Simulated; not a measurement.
# Gaps and decay in BeTe/ZnSe stacks

How do the layer thicknesses change the gap of BeTe/ZnSe? The crystals are BeTe zinc blende(111) and ZnSe zinc blende(111), on a common net of side 4.002 Å (+0.0 % and -1.4 % against typed lattice constants near PBE's). Layer spacings come from each crystal relaxed along the normal on that net, and the joins take bond lengths estimated from both crystals. The stacks are then relaxed. The first steps treat the bulk crystals alone.

Calculated with an electronic-structure code; PBE DFT, plane waves, PAW files, in the first sound run; inputs show where later runs differ.

Report form: the programs' logs are mostly left out.

## 1. Set-up

Symmetry: F-43m, No. 216, cubic system. Conventional cell: a = 5.660 Å, b = 5.660 Å, c = 5.660 Å, α = 90.00°, β = 90.00°, γ = 90.00°. Be has 4 Te at 2.45 Å nearest. Te has 4 Be at 2.45 Å nearest. Farther neighbours and most contacts between anions are not listed.

## 2. Relaxing along the normal, strain -0.0001, crystal BeTe zinc blende(111)

The crystal is held to the common net and relaxed along the normal.

Contents of input.yaml:

```yaml
crystal:
  lattice:
    - [4.002, 0.0, 0.0]
    - [-2.001, 3.4658336659, 0.0]
    - [0.0, 0.0, 9.803792305]
  atoms:
    - { symbol: Be, position: [0.0, 0.0, 0.0] }
    - { symbol: Te, position: [0.0, 0.0, 0.25] }
    - { symbol: Be, position: [0.3333333333, 0.6666666667, 0.3333333333] }
    - { symbol: Te, position: [0.3333333333, 0.6666666667, 0.5833333333] }
    - { symbol: Be, position: [0.6666666667, 0.3333333333, 0.6666666667] }
    - { symbol: Te, position: [0.6666666667, 0.3333333333, 0.9166666667] }
kpoints:
  mp_grid: { grid: [8, 8, 4] }
scf:
  occupations: { method: fixed }
  max_iter: 120
hamiltonian:
  xc: pbe
output: {}
relax:
  f_tol: 0.01
  max_steps: 40
  cell: { fix: [a, b, angles] }
```

Launch:

```sh
dft run input.yaml --threads 4 --pin off --max-ram 10240MiB --backend cpu --events-out ev --progress --plain --runs-dir out
```

Run time: 10 s. Hardware: 4 threads of AMD EPYC 7R43, shared host; peak memory 0.53 GiB; 36 s of CPU time.

Little changed from the start: no atom moved by 0.005 Å and no cell edge by 0.1 %.

Numbers from this step:

* free energy: -21220.3352 eV
* Fermi energy: 7.203 eV
* pressure: 0.07125 GPa

## 3. Band edges, strain -0.0001, crystal BeTe zinc blende(111)

The band edges of this cell are searched, off the mesh as well.

Contents of input.yaml:

```yaml
crystal:
  lattice:
    - [4.002, 0.0, 0.0]
    - [-2.001, 3.4658336659, 0.0]
    - [0.0, 0.0, 9.8120942263]
  atoms:
    - { symbol: Be, position: [0.0, 0.0, 4.0929e-05] }
    - { symbol: Te, position: [0.0, 0.0, 0.249959071] }
    - { symbol: Be, position: [0.3333333333, 0.6666666667, 0.3333742624] }
    - { symbol: Te, position: [0.3333333333, 0.6666666667, 0.5832924043] }
    - { symbol: Be, position: [0.6666666667, 0.3333333333, 0.6667075957] }
    - { symbol: Te, position: [0.6666666667, 0.3333333333, 0.9166257376] }
kpoints:
  mp_grid: { grid: [8, 8, 4] }
  band_path: { path: [VBM, CBM], npoints: 24 }
scf:
  occupations: { method: fixed }
  max_iter: 120
hamiltonian:
  xc: pbe
output:
  eigenvalues: true
checkpoint:
  write: BeTe.run
  compress: false
  write_wavefunctions: false
```

Elapsed: 14 s, on 4 threads; peak memory 0.5 GiB; 55 s of CPU time.

This step gave:

| Quantity | Value |
| --- | --- |
| free energy | -21220.3353 eV |
| gap on the k-mesh | 2.023 eV |
| gap on path | 2.023 eV, by band count; negative where bands overlap |
| edge places on path | 0, 0.9064 1/A along the path |

Electronic bands along the path, in eV, zero at the Fermi level (highest filled level under fixed occupations); v1 is the highest filled band, c1 the lowest empty one:

```
  point     v4     v3     v2     v1    c1    c2    c3    c4
    VBM  -0.89  -0.01   0.00   0.00  3.16  3.16  3.63  3.64
halfway  -1.99  -1.17  -0.93  -0.71  2.88  3.57  3.77  4.16
    CBM  -2.24  -2.24  -1.58  -1.58  2.02  2.70  3.43  3.43
```

The searched edges give 2.02 eV, as on the mesh.

## 4. Relaxing along the normal, strain -0.014, crystal ZnSe zinc blende(111)

System of this step: ZnSe. The structure is trigonal, space group R3m (No. 160). Conventional cell: a = 4.002 Å, b = 4.002 Å, c = 10.039 Å, α = 90.00°, β = 90.00°, γ = 120.00°. Nearest to Zn lie 4 Se at 2.46 to 2.51 Å. Se has 4 Zn at 2.46 to 2.51 Å nearest. Farther neighbours and most contacts between anions are not listed.

Contents of input.yaml:

```yaml
crystal:
  lattice:
    - [4.002, 0.0, 0.0]
    - [-2.001, 3.4658336659, 0.0]
    - [0.0, 0.0, 10.0393512148]
  atoms:
    - { symbol: Zn, position: [0.0, 0.0, 0.0] }
    - { symbol: Se, position: [0.0, 0.0, 0.25] }
    - { symbol: Zn, position: [0.3333333333, 0.6666666667, 0.3333333333] }
    - { symbol: Se, position: [0.3333333333, 0.6666666667, 0.5833333333] }
    - { symbol: Zn, position: [0.6666666667, 0.3333333333, 0.6666666667] }
    - { symbol: Se, position: [0.6666666667, 0.3333333333, 0.9166666667] }
kpoints:
  mp_grid: { grid: [8, 8, 4] }
scf:
  occupations: { method: fixed }
  max_iter: 120
hamiltonian:
  xc: pbe
output: {}
relax:
  f_tol: 0.01
  max_steps: 40
  cell: { fix: [a, b, angles] }
```

It took 17 s on 4 threads; peak memory 0.6 GiB; 66 s of CPU time.

The steps of the relaxation:

```
step  energy less that of the first step (eV)  largest force component (eV/Å)  pressure (GPa)  volume (Å³)
   1                                   0.0000                          0.1246            0.92       139.25
   2                                  -0.0041                          0.0680            1.03       138.92
   3                                  -0.0056                          0.0072            1.04       138.83
  4*                                  -0.0054                          0.0072            1.04       138.83
```

Relaxation steps marked * repeat the geometry before them on a plane-wave basis chosen anew for their cell, so energy and pressure can jump there.

Forces are held to the 18 operations that the run works with; a distortion that breaks them can't arise in this run.

```
conventional cell, symmetrised  before   after  change
                         a (Å)   4.002   4.002  -0.0 %
                         b (Å)   4.002   4.002  -0.0 %
                         c (Å)  10.039  10.009  -0.3 %
              volume (Å³/atom)   23.21   23.14  -0.3 %
```

The atoms that moved most (Å, as changes of fractional coordinates times the final cell):

```
atom     dx     dy      dz  length
 Zn3  0.000  0.000   0.012   0.012
 Zn1  0.000  0.000   0.012   0.012
 Se4  0.000  0.000  -0.012   0.012
 Se6  0.000  0.000  -0.012   0.012
 Se2  0.000  0.000  -0.012   0.012
 Zn5  0.000  0.000   0.012   0.012
```

The relaxed structure:

```xyz
6
Lattice="4.0020 0.0000 0.0000 -2.0010 3.4658 0.0000 0.0000 0.0000 10.0092" Properties=species:S:1:pos:R:3 pbc="T T T"
Zn    0.0000    0.0000    0.0122
Se    0.0000    0.0000    2.4901
Zn    0.0000    2.3106    3.3486
Se    0.0000    2.3106    5.8266
Zn    2.0010    1.1553    6.6850
Se    2.0010    1.1553    9.1630
```

Numbers from this step:

```
free energy  : -26368.5926 eV
Fermi energy : 6.593 eV
pressure     : 1.040 GPa
```

The relaxation ends with a largest force component of 0.0072 eV/Å.

## 5. The bulk crystal and its band edges, strain -0.014, crystal ZnSe zinc blende(111)

The band edges of the next crystal.

Contents of input.yaml:

```yaml
crystal:
  lattice:
    - [4.002, 0.0, 0.0]
    - [-2.001, 3.4658336659, 0.0]
    - [0.0, 0.0, 10.0092352352]
  atoms:
    - { symbol: Zn, position: [0.0, 0.0, 0.0012159024] }
    - { symbol: Se, position: [0.0, 0.0, 0.2487840976] }
    - { symbol: Zn, position: [0.3333333333, 0.6666666667, 0.3345492357] }
    - { symbol: Se, position: [0.3333333333, 0.6666666667, 0.582117431] }
    - { symbol: Zn, position: [0.6666666667, 0.3333333333, 0.667882569] }
    - { symbol: Se, position: [0.6666666667, 0.3333333333, 0.9154507643] }
kpoints:
  mp_grid: { grid: [8, 8, 4] }
  band_path: { path: [VBM, CBM], npoints: 24 }
scf:
  occupations: { method: fixed }
  max_iter: 120
hamiltonian:
  xc: pbe
output:
  eigenvalues: true
checkpoint:
  write: ZnSe.run
  compress: false
  write_wavefunctions: false
```

The job ended after 21 s (4 threads; peak memory 0.59 GiB; 80 s of CPU time).

This step gave:

```yaml
free_energy: -26368.5927 eV
gap_on_the_k_mesh: 1.174 eV
gap_on_path: 1.174 eV, by band count; negative where bands overlap
edge_places_on_path: 0, 0 1/A along the path
```

Levels at VBM (eV): -6.53, -6.52, -6.52, -6.45, -6.45, -6.45, -6.45, -6.36, -6.36, -6.17, -6.17, -6.16, -6.16, -6.16, -6.16, -4.10, -4.10, -0.63, -0.63, -0.63, -0.63, -0.13, 0.00, 0.00, 1.17, 2.74, 2.74, 5.62, 5.86, 5.86, 6.53, 6.53, 6.53.

The searched edges give 1.17 eV, as on the mesh.

## 6. Relaxing the interfaces, stack BeTe 6 / ZnSe 2, atomic layers of each crystal 6×2

System of this step: BeTe (6) / ZnSe (2). The cell holds 8 atoms: 3 Te, 3 Be, 1 Se and 1 Zn. Cell: a = 4.002 Å, b = 4.002 Å, c = 13.350 Å, α = 98.6°, β = 81.4°, γ = 120.0°. Regions: 0: BeTe, 6 atoms (3 Te and 3 Be); 1: ZnSe, 2 atoms (1 Se and 1 Zn). The structure's axis is c.

The stack is relaxed at a fixed cell, since the spacings at the joins were only estimated. The total length stays as laid.

Contents of input.yaml:

```yaml
crystal:
  lattice:
    - [4.002, 0.0, 0.0]
    - [-2.001, 3.4658336659, 0.0]
    - [2.001, -1.1552778886, 13.1485059714]
  atoms:
    - { symbol: Te, position: [0.0, 0.0, 0.0] }
    - { symbol: Be, position: [0.3125837587, 0.6874162413, 0.0622487239] }
    - { symbol: Te, position: [0.2504164838, 0.7495835162, 0.2487505487] }
    - { symbol: Be, position: [0.5630002425, 0.4369997575, 0.3109992726] }
    - { symbol: Te, position: [0.5008329675, 0.4991670325, 0.4975010975] }
    - { symbol: Be, position: [-0.1865832738, 0.1865832738, 0.5597498214] }
    - { symbol: Se, position: [-0.2434996093, 0.2434996093, 0.7304988278] }
    - { symbol: Zn, position: [0.0680709615, 0.9319290385, 0.7957871156] }
kpoints:
  mp_grid: { grid: [8, 8, 2] }
scf:
  occupations: { method: fixed }
  max_iter: 120
hamiltonian:
  xc: pbe
output:
  eigenvalues: false
  forces: true
relax:
  f_tol: 0.02
  max_steps: 40
```

Wall time 27 s (4 threads); peak memory 0.73 GiB; 1.7 min of CPU time.

Relaxation path:

```
step  energy less that of the first step (eV)  largest force component (eV/Å)
   1                                   0.0000                          0.1116
   2                                  -0.0006                          0.0818
   3                                  -0.0017                          0.0371
   4                                  -0.0018                          0.0038
```

The atoms that moved most (Å):

```
atom     dx     dy      dz  length
 Zn8  0.000  0.000   0.014   0.014
 Be6  0.000  0.000   0.011   0.011
 Be2  0.000  0.000  -0.007   0.007
 Te1  0.000  0.000  -0.006   0.006
 Te3  0.000  0.000  -0.006   0.006
```

Numbers from this step:

| Property | Result |
| --- | --- |
| free energy | -30009.9487 eV |
| Fermi energy | 7.127 eV |

The largest force component on a free atom ends at 0.0038 eV/Å.

## 7. Band edges of the superlattice, atomic layers of each crystal 6×2

The band edges of this cell are searched, off the mesh as well. The next step's energy window follows from its gap.

Contents of input.yaml:

```yaml
crystal:
  lattice:
    - [4.002, 0.0, 0.0]
    - [-2.001, 3.4658336659, 0.0]
    - [2.001, -1.1552778886, 13.1485059714]
  atoms:
    - { symbol: Te, position: [0.0001556682, -0.0001556682, -0.0004599275] }
    - { symbol: Be, position: [0.3127739236, 0.6872260764, 0.0616789064] }
    - { symbol: Te, position: [0.2505523011, 0.7494476989, 0.2483078505] }
    - { symbol: Be, position: [0.563022282, 0.436977718, 0.3108994073] }
    - { symbol: Te, position: [0.5009011919, 0.4990988081, 0.4972719919] }
    - { symbol: Be, position: [-0.1868757529, 0.1868757529, 0.5606114319] }
    - { symbol: Se, position: [-0.2434437542, 0.2434437542, 0.730382057] }
    - { symbol: Zn, position: [0.0677356712, 0.9322643288, 0.7968436902] }
kpoints:
  mp_grid: { grid: [8, 8, 2] }
  band_path: { path: [VBM, CBM], npoints: 24 }
scf:
  occupations: { method: fixed }
  max_iter: 120
hamiltonian:
  xc: pbe
output:
  eigenvalues: true
  write_potential: true
  write_density: true
  volumetric_format: npy
  elf: true
```

The job ended after 54 s (4 threads; peak memory 0.89 GiB; 3.5 min of CPU time).

Numbers from this step:

```
free energy       : -30009.9489 eV
Fermi energy      : 7.128 eV
gap on the k-mesh : 1.780 eV
gap on path       : 1.780 eV, by band count; negative where bands overlap
```

Levels at VBM (eV): -6.93, -6.93, -6.81, -6.65, -6.65, -5.48, -3.53, -3.20, -1.21, -1.21, -0.80, -0.80, -0.52, -0.52, -0.19, 0.00, 0.00, 1.78, 3.20, 3.40, 3.61, 3.90, 3.90, 4.20, 4.54, 4.54.

ELF in the ca plane at fractional y = 0.187, with atoms of Be and Se within 0.2 Å of it. It is the smooth field of the valence electrons, not physical close to the nuclei.

Ten even steps from '0' (0.00) to '9' (0.87), each cell a mean:
```
55664100000000000133211588889863214665
66652000001000000121000699867885201356
55531000122210001244100699733786300124
12210001355531113567632589854786300001
01000013578863235678874368888986200000
32210013689974356667874225788874201223
66520002579974456666774101355432113556
66651001356753346666774100122222225666
45663000123332235677874100111122236765
34664100011110013578874112343222236754
44664100000000001367863346787522226764
```
Columns run along c (13.3 Å), rows up along a (4.0 Å). Atoms in or near the plane, at fractional coordinates: Be at (0.56, 0.81), Se at (0.73, 0.76).

Electrostatic potential energy in the ca plane at fractional y = 0.187, with atoms of Be and Se within 0.2 Å of it. With pseudopotentials it is smooth inside the atoms' cores, unlike the true potential.

Ten even steps from '0' (-14 eV) to '9' (11 eV), each cell a mean:
```
11479999999999999985001686211578999862
66789999999999999984000363122058999987
88999999999999999985000362255138999999
99999999998889999987412574134128999999
99999999987778999888777887211158999999
99999999987668998766789999754578999999
78999999987668898644689999988778899987
35799999998778998644689999998656889853
11489999999999999876789999998534788620
51279999999999999988888999998645788612
31269999999999999987657898877777888721
```
Columns run along c (13.3 Å; values clipped at the 3rd and 97th percentile), rows up along a (4.0 Å). Atoms in or near the plane, at fractional coordinates: Be at (0.56, 0.81), Se at (0.73, 0.76).

Valence density in the ca plane at fractional y = 0.187, with atoms of Be and Se within 0.2 Å of it. It is the smooth field of the valence electrons, not physical close to the nuclei.

Values in e/Å³, 6 rows by 16 columns, each cell a mean:
```
 1  0  0  0  0  0  0  0  0  0  0  3  1  0  0  0
 0  0  0  0  0  0  0  0  0  0  1 13  5  0  0  0
 0  0  0  0  0  0  0  0  0  0  0  2  1  0  0  0
 0  0  0  0  0  0  0  0  0  0  0  0  0  0  0  0
 1  0  0  0  0  0  0  0  0  0  0  0  0  0  0  1
 2  0  0  0  0  0  0  0  0  0  0  0  0  0  0  1
```
Columns run along c (13.3 Å), rows up along a (4.0 Å). Atoms in or near the plane, at fractional coordinates: Be at (0.56, 0.81), Se at (0.73, 0.76).

The searched edges give 1.78 eV, as on the mesh.

## 8. Minibands and complex bands along the stacking, atomic layers of each crystal 6×2, gap between the searched band edges 1.78036 eV

This step: PBE DFT, plane waves, PAW files; complex bands by layer matching along the plane's normal.

The whole cell is now the period, so open channels are minibands and Im kz is the decay through the stack.

Changes to input.yaml since step 7:

```diff
@@ -16,3 +16,2 @@
   mp_grid: { grid: [8, 8, 2] }
-  band_path: { path: [VBM, CBM], npoints: 24 }
 scf:
@@ -24,5 +23,6 @@
   eigenvalues: true
-  write_potential: true
-  write_density: true
-  volumetric_format: npy
-  elf: true
+  transmission:
+    leads: [[0, 0]]
+    kpoints: [[0.0, 0.0], [0.5, 0.0]]
+    e_range: [-1.5, 3.28]
+    de: 0.07
```

Run time: 17 s. Hardware: 4 threads; peak memory 0.79 GiB.

This step gave:

| Item | Value |
| --- | --- |
| decay constant at the filling level, zone centre | 0.1279 Å⁻¹ |
| decay constant at the filling level, slowest listed point | 0.1279 Å⁻¹ |

Lower lead, k parallel (0, 0); values up to 1.371 1/Å, a degenerate pair printed once or twice; energies at which all values exceed this have no row. Table of Im kz of the slowest decaying states by energy, zero at the highest filled level on the SCF mesh:

```
energy (eV)  decay 1 (Å⁻¹)  decay 2 (Å⁻¹)  decay 3 (Å⁻¹)  decay 4 (Å⁻¹)
    -1.5000         0.0172          0.410           0.41           1.26
    -1.2200          0.106          0.107           1.23              -
    -1.0100          0.137          0.137           1.22              -
    -0.7300         0.0842         0.0842           1.19              -
    -0.5200           1.18           1.36              -              -
    -0.2400         0.0880         0.0880           1.15           1.31
    -0.0300         0.0661           1.13           1.28              -
     0.2500          0.101          0.244           1.11           1.23
     0.5300          0.119          0.322           1.08           1.19
     0.7400          0.126          0.357           1.06           1.15
     1.0200          0.127          0.387           1.03           1.11
     1.2300          0.121          0.401          0.401           1.01
     1.5100         0.0992          0.411          0.981          0.981
     1.7200         0.0533          0.413          0.958          0.958
     2.0000          0.410          0.921          0.925           1.03
     2.2800          0.110          0.401          0.741          0.891
     2.4900          0.170          0.389          0.620          0.864
     2.7700          0.238          0.368          0.429          0.826
     2.9800          0.257          0.274          0.346          0.796
     3.2600          0.136          0.306          0.753          0.753
```

Lower lead, k parallel (0.5, 0); values up to 1.371 1/Å, a degenerate pair printed once or twice; energies at which all values exceed this have no row. Table of Im kz of the slowest decaying states by energy, zero at the highest filled level on the SCF mesh:

```
energy (eV)  decay 1 (Å⁻¹)  decay 2 (Å⁻¹)  decay 3 (Å⁻¹)  decay 4 (Å⁻¹)
     -1.430         0.0504          0.281           1.08              -
     -1.220          0.291           1.05              -              -
     -1.010         0.0814          0.109          0.298           1.02
     -0.800          0.130          0.216          0.303          0.991
     -0.590          0.160          0.274          0.305          0.959
     -0.380          0.181          0.306          0.314          0.926
     -0.170          0.196          0.304          0.343          0.892
     -0.030          0.203          0.302          0.358          0.869
      0.180          0.211          0.297          0.377          0.833
      0.390          0.215          0.291          0.391          0.795
      0.600          0.217          0.282          0.402          0.756
      0.810          0.215          0.272          0.409          0.715
      1.020          0.211          0.260          0.414          0.671
      1.230          0.203          0.245          0.416          0.624
      1.370          0.196          0.234          0.417          0.591
      1.580          0.180          0.215          0.416          0.538
      1.790          0.155          0.193          0.413          0.479
      2.000          0.111          0.167          0.409          0.413
      2.210          0.132          0.338          0.402              -
      2.420         0.0755          0.256          0.394              -
      2.630          0.177          0.385              -              -
      2.770         0.0254          0.119          0.377              -
      2.980         0.0493          0.364              -              -
      3.190         0.0551         0.0559          0.350              -
```

At the listed wavevectors the last open channel is at -0.03 eV and the next at +1.79 eV on the grid. At +0.88 eV, the grid energy nearest the filling level (the middle of the gap on the SCF mesh), the slowest state at the listed wavevectors decays with κ = 0.128 Å⁻¹, its amplitude falling by e over 7.8 Å.

(Continued in part 2 of 3.)

[Logs are printed without paths, hosts, clocks, repeated set-up lines and the standing remarks that a program may print on its own settings, such as how far it seeks lower states.]

[Hosts, paths, dates, database ids (printed as entryN), source tags and the programs' standing remarks are cut or masked in the printed files.]
